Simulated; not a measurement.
# K3CO (Pm-3m): from the cell to its phonons, part 2 of 2

How does K3CO (Pm-3m) vibrate, and is this structure a minimum?

DFT PBEsol, scalar-relativistic, plane waves, PAW; PAW set soft_1.

So far. Step 5 (The orders compared): The start carried on is the antiferromagnetic, q = (0.5, 0.5, 0.5) one. Step 7 (Tight relaxation): The forces vanish by symmetry and the pressure is 0.004 GPa, within the tolerances set. The cell now holds 26.81 Å³/atom. The relaxed cell has a = 5.118 Å (conventional setting).

## Step 8: Linear response at the zone centre

The zone centre is the only wavevector solved here; it holds the modes that light can see, as far as symmetry allows. The response to a homogeneous field gives the Born charges and the dielectric tensor, and its change with displacement the Raman tensors.

File input.yaml:

```yaml
crystal:
  lattice:
    - [5.1179378756, 5.1179378756, 0.0]
    - [5.1179378756, 0.0, 5.1179378756]
    - [5.1179378756, 0.0, -5.1179378756]
  atoms:
    - { symbol: K, position: [0.0, 0.25, 0.75] }
    - { symbol: K, position: [0.0, 0.75, 0.25] }
    - { symbol: K, position: [0.5, 0.75, 0.75] }
    - { symbol: K, position: [0.5, 0.25, 0.25] }
    - { symbol: K, position: [0.0, 0.25, 0.25] }
    - { symbol: K, position: [0.0, 0.75, 0.75] }
    - { symbol: C, position: [0.5, 0.25, 0.75], spin: 2.64 }
    - { symbol: C, position: [0.5, 0.75, 0.25], spin: -2.64 }
    - { symbol: O, position: [0.0, 0.0, 0.0] }
    - { symbol: O, position: [0.0, 0.5, 0.5] }
kpoints:
  mp_grid: { grid: [6, 6, 6] }
hamiltonian:
  xc: pbesol
  pseudopotentials: { kind: paw, paw: { folder: soft_1 }, xc_functional: pbe }
scf:
  occupations: { method: gaussian, width: 0.02 }
output:
  eigenvalues: true
  populations: true
magnetization:
  spin_polarized: true
phonons:
  method: dfpt
  dielectric: true
  rigid_motions: translations
  raman: true
```

The run is started by

```console
$ dft run input.yaml --threads 4 --pin off --max-ram 10240MiB --backend cpu --events-out ev --progress --plain --runs-dir out
```

Numbers of over 12 decimals in the logs are rounded to 6 here.

The program printed:

```text
[...]
Crystal: 10 atoms, lattice volume = 268.111 Å³
Basis set: ecut = 420 eV, 5209 PW (Γ), exchange–correlation on 100×100×100 points (8 copies of the dense FFT grid, shifted against one another)
Bands: 50, of which v1, the nominal top of the filled ones, is band 37 counted from 1 (36 counted from 0)
Symmetry: 48 space group operations
[...]
k-points: 16 of 216
[...]
Starting moments: Σ|m| = 5.28 μB on 2 of 10 sites
[...]
SCF 1 converged in 10 iterations: F = -10702.568059 eV  dr2 = 2.40e-8
[...]
a single point of the input's cell can leave the moments in the input for a lower state (scf.lower_state_search): this run first made a single point of its cell. This run's own SCFs start from the density of the state that the single point found, with the moments in the input. The single point stayed on the moments in the input.
k-points: 112 of 216 (irreducible under 1 space group operation, time reversal used)
[...]
Stability of the state it starts from, as read at its close in the collinear treatment: not read negative (Ritz values of 1 − χ₀K, real part plus size of imaginary part, from 0.87 to 0.93, by its mixing steps under the symmetry group of the SCF that read it); its run was given moments
[...]
SCF iter   5: F=-10702.568059 eV  HF=-10702.568059 eV  |F-HF|=1.46e-11  |Δ(HF+E_count)|=   1.06e-9  Δρ=4.46e-8 (↑4.46e-8 ↓4.46e-8)  dr2=1.88e-11  dr2_m=6.24e-13  M=0.000 μB ∫|m|=5.698 μB  ethr=1.00e-12  ⟨swp⟩=8.0  Hψ=23225  notcnv=0
SCF 2 converged in 5 iterations: F = -10702.568059 eV  dr2 = 1.88e-11
NSCF: frozen V_eff on 3 k-points
DFPT response loops at Γ: preconditioner auto → Resta (q_TF=auto, 2.201 Å⁻¹)  ε∞=9.0 (no band partly filled); β = 1.00, the filter's whole step (`scf.mixing.beta` (0.30) is not read by the response loops at its default; to damp them type it under 1.00, their step now; it binds the ground state too); Broyden in place of MSR1
── the response to a field inside a basis, on 6×6×6 k-points: an SCF that follows is theirs, and a resumed run solves both again ──
Bands: 38, of which v1, the nominal top of the filled ones, is band 37 counted from 1 (36 counted from 0)
k-points: 28 of 216 (irreducible under 16 space group operations)
[...]
Eigensolver: Dense (56 Hₖ)
SCF iter   1: F=—  HF=-10702.396274 eV  |F-HF|=—  |Δ(HF+E_count)|=         —  Δρ=1.38e-4 (↑1.38e-4 ↓1.38e-4)  dr2=6.93e-5  dr2_m=1.71e-6  M=0.000 μB ∫|m|=5.699 μB  β_m=0.30  ethr=1.00e-1
[...]
SCF iter   8: F=-10702.396303 eV  HF=-10702.396303 eV  |F-HF|=3.46e-11  |Δ(HF+E_count)|=  4.55e-10  Δρ=6.18e-8 (↑6.18e-8 ↓6.18e-8)  dr2=4.61e-11  dr2_m=6.90e-14  M=0.000 μB ∫|m|=5.699 μB  ethr=1.00e-12
SCF 1 converged in 8 iterations: F = -10702.396303 eV  dr2 = 4.61e-11
[...]
SCF converged after 5 iterations
Magnetization: 0.0000 μB (37.0000 up, 37.0000 down)
Absolute magnetization: 5.6989 μB (∫|ρ↑−ρ↓|, with the PAW one-centre terms)
[...]
Per-site moments (μB) at R_I (Å): [(8.246526162521676e-17, 1.055575), (-8.246526162521676e-17, 1.055575), (-1.609039602297581e-16, 1.055575), (1.609039602297581e-16, 1.055575), (6.260302979063296e-16, 1.055575), (-5.7267897232991e-16, 1.055575), (2.397374, 1.492808), (-2.397374, 1.492808), (2.394923364878327e-16, 1.055575), (-2.394923364878327e-16, 1.055575)]
Free energy (F): -10702.568059 eV
[...]
Internal energy: -10702.568059 eV  (E = F + TS)
E sigma→0 (E₀):  -10702.568059 eV
Fermi energy:    3.989918 eV
[...]
--- Band table (eV; the first three rows and the last of 224) ---
  k-point 0 ↑: bands = [... 33 lower, 2.5360, 3.6196, 3.6196, 3.6196, 4.9635, 4.9635, 4.9635, 5.3365, ... 9 higher]
  k-point 1 ↑: bands = [... 33 lower, 2.6296, 3.5294, 3.5471, 3.5471, 4.6777, 4.9047, 4.9047, 5.7622, ... 9 higher]
  k-point 2 ↑: bands = [... 33 lower, 2.8213, 3.3047, 3.3526, 3.3526, 4.4370, 4.8021, 4.8021, 6.4199, ... 9 higher]
  k-point 111 ↓: bands = [... 33 lower, 2.7718, 3.4207, 3.5193, 3.5193, 4.3707, 4.6977, 4.6977, 6.8962, ... 9 higher]
--- Phonons (Γ-DFPT): 5 representative perturbations + reference, on 112 of 216 k-points (Σ response iterations 20) ---
  k mesh reduced under 1 symmetry operation, with k and −k counted as one. Each operation leaves every solved perturbation unchanged. A smaller set is not considered because the run solves the response to a homogeneous field
  ASR residual: 9.863e-5 → 0.000e0 eV/Å²; symmetrization residual: 8.829e-6 eV/Å²
  ASR residual per site (eV/Å²): 5.50e-5 5.50e-5 5.50e-5 5.50e-5 5.50e-5 5.50e-5 9.30e-5 9.86e-5 6.96e-5 6.96e-5
  Γ frequencies (cm⁻¹): -56.78 -56.78 -56.78 -43.50 -43.50 -43.50 -42.82 -42.82 -42.82 0.00 0.00 0.00 20.04 20.04 20.04 133.81 133.81 133.81 138.87 138.87 138.87 156.28 156.28 229.78 263.53 263.53 263.53 310.99 310.99 310.99
  ε∞ (high-frequency dielectric tensor):
        3.975611     0.000000    -0.000000
        0.000000     3.975611     0.000000
       -0.000000     0.000000     3.975611
  softest optical mode at Γ: -56.78 cm⁻¹; the repairs (sum rule, projections) moved no ω² at Γ by more than (2.87 cm⁻¹)²
  Born effective charges Z* (e; rows j = field, columns β = displacement):
    site 0:
         1.12651    0.00000   -0.00000
         0.00000    1.12651   -0.00000
        -0.00000   -0.00000    1.13474
    site 1:
         1.12651   -0.00000   -0.00000
        -0.00000    1.12651   -0.00000
         0.00000   -0.00000    1.13474
    site 2:
         1.12651   -0.00000    0.00000
        -0.00000    1.13474   -0.00000
         0.00000   -0.00000    1.12651
    site 3:
         1.12651   -0.00000   -0.00000
        -0.00000    1.13474   -0.00000
        -0.00000   -0.00000    1.12651
    site 4:
         1.13474   -0.00000   -0.00000
        -0.00000    1.12651    0.00000
        -0.00000    0.00000    1.12651
    site 5:
         1.13474   -0.00000   -0.00000
        -0.00000    1.12651   -0.00000
        -0.00000   -0.00000    1.12651
    site 6:
        -1.06168    0.00000    0.00000
         0.00000   -1.06168    0.00000
         0.00000    0.00000   -1.06168
    site 7:
        -1.06168   -0.00000   -0.00000
         0.00000   -1.06168    0.00000
        -0.00000   -0.00000   -1.06168
    site 8:
        -2.32609    0.00000   -0.00000
        -0.00000   -2.32609   -0.00000
         0.00000   -0.00000   -2.32609
    site 9:
        -2.32609    0.00000   -0.00000
        -0.00000   -2.32609   -0.00000
        -0.00000   -0.00000   -2.32609
  Z* charge neutrality: 9.756e-3 e pre-enforcement
  solved inside a basis spanned on kpoints, on 6×6×6 k-points: ε∞ is read to err by 2.7e-2, Z* by 1.2e-2 e (field_mesh: kpoints solves on kpoints); Z* is corrected for what the basis lacks
  Raman tensors (in the event stream and the table raman_tensors.tsv): an entry may err by 3.5e-2 Å², one of the second-order susceptibility by 7.0e-17 pm/V (basis, points and sum rule); their sum over the sites missed zero by 6.968e-19 Å² ahead of its enforcement
  optical modes at Γ without the LO–TO term, one row a degenerate level:
      ω (cm⁻¹)  modes    IR ((D/Å)²/amu)  static Raman (Å⁴/amu)  depolarisation
        -56.78      3             0.0000                 0.0000               —
        -43.50      3             0.0000                 0.0000               —
        -42.82      3            28.5402                 0.0000               —
         20.04      3             0.0000                 0.0000               —
        133.81      3             0.0000                 0.0000               —
        138.87      3             3.4056                 0.0000               —
        156.28      2             0.0000                 0.0000               —
        229.78      1             0.0000                 0.0000               —
        263.53      3            41.4029                 0.0000               —
        310.99      3             0.0000                 0.0000               —
  optical modes at Γ + LO–TO along q̂ = [1.0000, 0.0000, 0.0000]:
      ω (cm⁻¹)  modes    IR ((D/Å)²/amu)  static Raman (Å⁴/amu)  depolarisation
        -56.78      3             0.0000                 0.0000               —
        -43.50      2             0.0000                 0.0000               —
        -43.50      1             0.0000                 0.0000               —
        -42.82      2            19.0268                 0.0000               —
         20.04      3             0.0000                 0.0000               —
         97.09      1             2.7587                 0.0000               —
        133.81      2             0.0000                 0.0000               —
        133.81      1             0.0000                 0.0000               —
        138.87      2             2.2704                 0.0000               —
        148.86      1             1.5589                 0.0000               —
        156.28      2             0.0000                 0.0000               —
        229.78      1             0.0000                 0.0000               —
        263.53      2            27.6019                 0.0000               —
        310.99      3             0.0000                 0.0000               —
[...]
optical modes at Γ + LO–TO along q̂ = [0.0000, 1.0000, 0.0000]:
      ω (cm⁻¹)  modes    IR ((D/Å)²/amu)  static Raman (Å⁴/amu)  depolarisation
[...]
optical modes at Γ + LO–TO along q̂ = [0.0000, 0.0000, 1.0000]:
      ω (cm⁻¹)  modes    IR ((D/Å)²/amu)  static Raman (Å⁴/amu)  depolarisation
[...]
133.81      1             0.0000                 0.0000               —
        138.87      2             2.2704                 0.0000               —
        148.86      1             1.5589                 0.0000               —
        156.28      2             0.0000                 0.0000               —
        229.78      1             0.0000                 0.0000               —
        263.53      2            27.6019                 0.0000               —
        310.99      3             0.0000                 0.0000               —
        322.86      1            20.1320                 0.0000               —
--- Löwdin populations: 10 sites ---
  site symbol       q [e]    m [muB]
     0      K      8.2316     0.0000
     1      K      8.2316     0.0000
     2      K      8.2316     0.0000
     3      K      8.2316     0.0000
     4      K      8.2316     0.0000
     5      K      8.2316     0.0000
     6      C      4.6569     2.7508
     7      C      4.6569    -2.7508
     8      O      7.3146    -0.0000
     9      O      7.3146    -0.0000
  spilling = 0.009018 (of n_electrons = 74.000000)
```

The job ended after 31 min (4 threads of Arm Neoverse V1, shared host; peak memory 7.2 GiB; 2 h of CPU time).

This step gave:

| Item | Value |
| --- | --- |
| sum-rule residual before enforcement | 9.86e-5 eV/Å² |
| miss of the charge sum rule | 0.009756 e |
| estimated error of the dielectric tensor | 0.02718 |
| estimated error of the Born charges | 0.01171 e |
| highest optical mode at the zone centre (no LO-TO term) | 311.0 cm⁻¹ |
| lowest optical zone-centre mode | -56.78 cm⁻¹ |
| mean high-frequency dielectric constant | 3.976 |
| largest Born charge (third of the trace) | -2.326 e |
| top of the zone-centre spectrum with the field | 322.9 cm⁻¹ |

Without the LO-TO term. Patterns of degenerate modes are one choice out of their space. The modes at Γ (shares of kinetic energy by element, %) (negative means imaginary):

```csv
mode,frequency (cm⁻¹),K %,C %,O %
1,-56.8,100,0,0
2,-56.8,100,0,0
3,-56.8,100,0,0
4,-43.5,39,61,0
5,-43.5,39,61,0
6,-43.5,39,61,0
7,-42.8,24,74,2
8,-42.8,24,74,2
9,-42.8,24,74,2
10,0.0,81,8,11
11,0.0,81,8,11
12,0.0,81,8,11
13,20.0,100,0,0
14,20.0,100,0,0
15,20.0,100,0,0
16,133.8,61,39,0
17,133.8,61,39,0
18,133.8,61,39,0
19,138.9,60,18,22
20,138.9,60,18,22
21,138.9,60,18,22
22,156.3,100,0,0
23,156.3,100,0,0
24,229.8,100,0,0
25,263.5,36,0,64
26,263.5,36,0,64
27,263.5,36,0,64
28,311.0,0,0,100
29,311.0,0,0,100
30,311.0,0,0,100
```

Displacements in mode 3 (-56.8 cm⁻¹), the largest set to 1:
```
K1  -0.04  0.07  0.00
K2   0.04 -0.07  0.00
K3   1.00  0.00 -0.07
K4  -1.00  0.00  0.07
K5   0.00 -1.00  0.04
K6   0.00  1.00 -0.04
C7   0.00  0.00  0.00
C8   0.00  0.00  0.00
O9   0.00  0.00  0.00
O10  0.00  0.00  0.00
```

Displacements in mode 25 (263.5 cm⁻¹), the largest set to 1:
```
K1   0.00  0.04 -0.01
K2   0.00  0.04 -0.01
K3   0.00 -0.47  0.00
K4   0.00 -0.47  0.00
K5   0.00  0.04  0.00
K6   0.00  0.04  0.00
C7   0.00 -0.04  0.00
C8   0.00 -0.04  0.00
O9   0.00  1.00  0.03
O10  0.00  1.00  0.03
```

Optical modes at the zone centre, without and with the macroscopic field of the longitudinal modes; each column is sorted by frequency, so a row need not hold one and the same mode. Modes with and without the field, by row:

```
rank among optical modes  no field (cm⁻¹)  q along (1, 0, 0) (cm⁻¹)
                       1            -56.8                     -56.8
                       2            -56.8                     -56.8
                       3            -56.8                     -56.8
                       4            -43.5                     -43.5
                       5            -43.5                     -43.5
                       6            -43.5                     -43.5
                       7            -42.8                     -42.8
                       8            -42.8                     -42.8
                       9            -42.8                        20
                      10               20                        20
                      11               20                        20
                      12               20                      97.1
                      13            133.8                     133.8
                      14            133.8                     133.8
                      15            133.8                     133.8
                      16            138.9                     138.9
                      17            138.9                     138.9
                      18            138.9                     148.9
                      19            156.3                     156.3
                      20            156.3                     156.3
                      21            229.8                     229.8
                      22            263.5                     263.5
                      23            263.5                     263.5
                      24            263.5                       311
                      25              311                       311
                      26              311                       311
                      27              311                     322.9
```

Born charge (rows field, columns displacement) (e), principal values of the symmetric part by kind of site:

```csv
atom,atoms with these values,low,middle,high,mean
K1,6,1.13,1.13,1.13,1.13
C7,2,-1.06,-1.06,-1.06,-1.06
O9,2,-2.33,-2.33,-2.33,-2.33
```

In full for O9:

```
-2.33  0.00  0.00
 0.00 -2.33  0.00
 0.00  0.00 -2.33
```

High-frequency dielectric tensor:

```
3.98 0.00 0.00
0.00 3.98 0.00
0.00 0.00 3.98
```

Transverse modes; imaginary modes are left out. Lines of the infrared spectrum (strongest = 100):

| position (cm⁻¹) | relative intensity |
| --- | --- |
| 20 | 0.0 |
| 134 | 0.0 |
| 139 | 8.2 |
| 156 | 0.0 |
| 230 | 0.0 |
| 264 | 100 |
| 311 | 0.0 |

Before it was imposed, the acoustic sum rule was missed by 9.9e-5 eV/Å² and the charge sum rule by 0.0098 e. Small misses are needed for a sound result but don't prove that mesh and cutoff are converged. The lowest optical mode is imaginary, 56.8i cm⁻¹, so the energy falls along it.

## Step 9: Another isotope, element C, natural mass 12.011 amu

An isotope changes the mass and not the force constants, so no new electronic calculation is needed; the shifts show which modes move this element.

The same force constants with the mass of C changed from 12.011 to 13.003 u (phonopy, no LO-TO term). Both lists are sorted by frequency; levels can cross, so a row need not hold one and the same mode. Modes under 3 cm⁻¹ are left out. Isotope shifts, by row:

```csv
q,rank,natural mass (cm⁻¹),changed mass (cm⁻¹)
0 0 0,1,-56.78,-56.78
0 0 0,2,-56.78,-56.78
0 0 0,3,-56.78,-56.78
0 0 0,4,-43.5,-42.45
0 0 0,5,-43.5,-42.45
0 0 0,6,-43.5,-42.45
0 0 0,7,-42.82,-41.59
0 0 0,8,-42.82,-41.59
0 0 0,9,-42.82,-41.59
0 0 0,13,20.04,20.04
0 0 0,14,20.04,20.04
0 0 0,15,20.04,20.04
0 0 0,16,133.8,131.8
0 0 0,17,133.8,131.8
0 0 0,18,133.8,131.8
0 0 0,19,138.9,137.9
0 0 0,20,138.9,137.9
0 0 0,21,138.9,137.9
0 0 0,22,156.3,156.3
0 0 0,23,156.3,156.3
0 0 0,24,229.8,229.8
0 0 0,25,263.5,263.5
0 0 0,26,263.5,263.5
0 0 0,27,263.5,263.5
0 0 0,28,311,311
0 0 0,29,311,311
0 0 0,30,311,311
```

A mode of this element alone would shift by -3.89 %. The highest zone-centre frequency without the field goes from 311.0 to 311.0 cm⁻¹ (+0.0 %).

## Step 10: Isotope substitution, element K, natural mass 39.0983 amu

The same for K, from 39.10 to 40.96 u.

A mode of this element alone would shift by -2.30 %. The highest zone-centre frequency without the field goes from 311.0 to 311.0 cm⁻¹ (+0.0 %).

## Step 11: Another isotope, element O, natural mass 15.999 amu

The same for O, from 16.00 to 18.00 u.

The same force constants with the mass of O changed from 15.999 to 17.999 u (phonopy, no LO-TO term). Both lists are sorted by frequency; levels can cross, so a row need not hold one and the same mode. Modes under 3 cm⁻¹ are left out. Isotope shifts, by row:

```csv
q,rank,natural mass (cm⁻¹),changed mass (cm⁻¹)
0 0 0,1,-56.78,-56.78
0 0 0,2,-56.78,-56.78
0 0 0,3,-56.78,-56.78
0 0 0,4,-43.5,-43.5
0 0 0,5,-43.5,-43.5
0 0 0,6,-43.5,-43.5
0 0 0,7,-42.82,-42.76
0 0 0,8,-42.82,-42.76
0 0 0,9,-42.82,-42.76
0 0 0,13,20.04,20.04
0 0 0,14,20.04,20.04
0 0 0,15,20.04,20.04
0 0 0,16,133.8,133.8
0 0 0,17,133.8,133.8
0 0 0,18,133.8,133.8
0 0 0,19,138.9,136.9
0 0 0,20,138.9,136.9
0 0 0,21,138.9,136.9
0 0 0,22,156.3,156.3
0 0 0,23,156.3,156.3
0 0 0,24,229.8,229.8
0 0 0,25,263.5,254
0 0 0,26,263.5,254
0 0 0,27,263.5,254
0 0 0,28,311,293.2
0 0 0,29,311,293.2
0 0 0,30,311,293.2
```

A mode of this element alone would shift by -5.72 %. The highest zone-centre frequency without the field goes from 311.0 to 293.2 cm⁻¹ (-5.7 %).

## Step 12: Outcome

```
space group after relaxation (within 0.01 Å)            : Pm-3m
volume per atom                                         : 26.8 Å³
gap on the k-mesh                                       : 0.741 eV
highest optical mode at the zone centre (no LO-TO term) : 311 cm⁻¹
top of the zone-centre spectrum with the field          : 323 cm⁻¹
lowest optical zone-centre mode                         : -56.8 cm⁻¹
mean high-frequency dielectric constant                 : 3.98
largest Born charge (third of the trace)                : -2.33 e
imaginary modes at Γ (the only wavevector solved)       : yes
net magnetic moment of the cell as run                  : 0 μB
```

In words: A zone-centre mode is imaginary (56.8i cm⁻¹), so this structure is not a minimum of the energy. Without the field, the optical modes at Γ span -57 to 311 cm⁻¹ (negative means imaginary). No dispersion was computed. The highest mode in this list at Γ, 311.0 cm⁻¹, is mostly motion of O (100 % of the kinetic energy). With the macroscopic field of the longitudinal modes the top of the zone-centre spectrum lies at 323 cm⁻¹, against 311 cm⁻¹ without it. Among the real modes, the strongest infrared line is at 264 cm⁻¹. The magnetic order is imposed (antiferromagnetic, q = (0.5, 0.5, 0.5), in the reciprocal basis of the primitive cell) and the runs use its cell of 10 atoms, a multiple of the chemical cell, so that Γ here also holds zone-boundary modes of the chemical cell; it can lower the symmetry of the database entry. The magnetic state is the one that the run reached from its starting moments; a lower one was not ruled out. The PAW files were made for PBE and serve the other functionals too. These are harmonic frequencies at zero temperature: anharmonic shifts, linewidths and thermal expansion are left out.

[Logs are printed without paths, hosts, clocks, repeated set-up lines and the standing remarks that a program may print on its own settings, such as how far it seeks lower states.]

[Hosts, paths, dates, database ids (printed as entryN), source tags and the programs' standing remarks are cut or masked in the printed files.]
